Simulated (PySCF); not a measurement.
Gas-phase reaction: 2 BCl3.NH3 = 2 BCl3 + 2 H2 + N2H2

Method: PySCF energies (xtb for GFN2) plus ideal-gas RRHO corrections (1 bar). † marks an energy on the PBE0/def2-TZVP geometry and frequencies; other levels use their own. 6-31G* has spherical d functions here. All species are closed-shell singlets. B3LYP is the form with VWN-RPA correlation. Adducts (BCl3.NH3) have no counterpoise correction, and HF, PBE, BLYP, B3LYP and PBE0 lack dispersion. BCl3.NH3: computed as isolated molecules; such fragments, hydroxides, amides, oligomers or adducts are transient or little studied in the gas. The harmonic model lacks anharmonicity and excited electronic states, which grow with temperature; levels with a mode under 35 cm⁻¹ are left out. Internal rotation in BCl3.NH3 is treated as a harmonic vibration of one conformer, which makes the entropy rough.

ΔH° and ΔS° at 298 K: B3LYP/6-31G* 439 kJ, 396 J/K; GFN2-xTB 455 kJ, 374 J/K; M06-2X/def2-TZVP† 499 kJ, 396 J/K; PBE0/def2-SVP† 527 kJ, 396 J/K.

**Question.** With the heat capacities included, give log10 K (1 bar) at 500, 600, 1000, 1200, 1800 K from B3LYP/6-31G*, GFN2-xTB, M06-2X/def2-TZVP†, PBE0/def2-SVP†.

**Answer.** 
| T (K) | B3LYP/6-31G* | GFN2-xTB | M06-2X/def2-TZVP† | PBE0/def2-SVP† |
|---|---|---|---|---|
| 500 | -25.0 | -28.0 | -31.3 | -34.3 |
| 600 | -17.4 | -20.0 | -22.6 | -25.1 |
| 1000 | -2.0 | -4.2 | -5.2 | -6.6 |
| 1200 | 1.8 | -0.3 | -0.9 | -2.1 |
| 1800 | 8.0 | 6.1 | 6.2 | 5.4 |
